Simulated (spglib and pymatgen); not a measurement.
Simulated powder pattern, Cu Kα1, λ = 1.54056 Å (kinematic, ideal powder, no thermal factors, no anomalous dispersion; the 14 strongest lines at most, above 1 %, up to 2θ = 90°):

```tsv
2θ (°)	I/Imax (%)
16.78	15
23.81	12
27.87	25
28.78	100
32.20	26
33.93	26
36.19	15
37.69	11
41.52	12
47.47	19
51.61	10
55.33	14
57.59	9.7
65.13	9.5
```

Problem. Which structure gives this pattern?
A) K6ZnBi5, Pmmn, origin choice 1 (No. 59), a = 5.5433 Å, b = 15.3801 Å, c = 11.5974 Å, α = β = γ = 90.00°
B) K3ZnH5, I4/mcm (No. 140), a = b = 7.4675 Å, c = 11.1121 Å, α = β = γ = 90.00°
C) K6ZnSe4, P6₃mc (No. 186), a = b = 10.1934 Å, c = 7.9039 Å, α = β = 90.00°, γ = 120.00°
D) Rb3ZnH5, I4/mcm (No. 140), a = b = 7.8448 Å, c = 11.6103 Å, α = β = γ = 90.00°

Solution. B, K3ZnH5, I4/mcm (No. 140), a = b = 7.4675 Å, c = 11.1121 Å, α = β = γ = 90.00°

Other candidates: K6ZnBi5, DFT-relaxed, Materials Project mp-1190467; K6ZnSe4, DFT-relaxed, Materials Project mp-1147626; Rb3ZnH5, DFT-relaxed, Materials Project mp-643651.

Structure: Materials Project mp-643270, relaxed with DFT. (spglib and pymatgen; tolerance 0.01 Å.)
